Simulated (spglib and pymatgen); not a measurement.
```cif
data_HgZr
_chemical_formula_sum 'Zr1 Hg1'
_space_group_name_H-M_alt 'P4/mmm'
_space_group_IT_number 123
_space_group_name_Hall '-P 4 2'
_cell_length_a 3.14801
_cell_length_b 3.14801
_cell_length_c 4.28170
_cell_angle_alpha 90.000
_cell_angle_beta 90.000
_cell_angle_gamma 90.000
loop_
_atom_site_label
_atom_site_type_symbol
_atom_site_symmetry_multiplicity
_atom_site_Wyckoff_symbol
_atom_site_fract_x
_atom_site_fract_y
_atom_site_fract_z
_atom_site_occupancy
Zr1 Zr 1 d 0.50000 0.50000 0.50000 1
Hg1 Hg 1 a 0.00000 0.00000 0.00000 1
```

**Question.** Do the factor-group analysis of the Γ-point phonons.

**Answer.** Point group 4/mmm, 2 atoms in the primitive cell, 6 modes. Γ = 2A2u + 2Eu. Acoustic: A2u + Eu. IR active: A2u + Eu. Raman active: none. Silent: none. (Labels as in phonopy's character tables, standard setting.)

Coordinates from mp-2510 of the Materials Project (computed, not measured). Analysis: spglib and pymatgen, 0.01 Å.
